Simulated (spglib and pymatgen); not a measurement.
# InGaTe$_{2}$ in I4/mcm

Space group I4/mcm (No. 140); a = b = 8.570 Å, c = 6.820 Å, α = β = γ = 90.00°

| atom | site | symmetry | x | y | z |
|---|---|---|---|---|---|
| In | 4a | 422 | 0.0000 | 0.0000 | 0.2500 |
| Ga | 4b | -42m | 0.0000 | 0.5000 | 0.2500 |
| Te | 8h | m.2m | 0.1713 | 0.3287 | 0.0000 |

Problem. Decompose the zone-centre vibrations into irreducible representations and say which are IR or Raman active.

Solution. Point group 4/mmm, 8 atoms in the primitive cell, 24 modes. Γ = A1g + 2A2g + B1g + 2B2g + 3Eg + 3A2u + B1u + 4Eu. Acoustic: A2u + Eu. IR active: 2A2u + 3Eu. Raman active: A1g + B1g + 2B2g + 3Eg. Silent: 2A2g + B1u. (Labels as in phonopy's character tables, standard setting.)

Structure: Materials Project mp-20408, relaxed with DFT. Analysis: spglib and pymatgen, 0.01 Å.
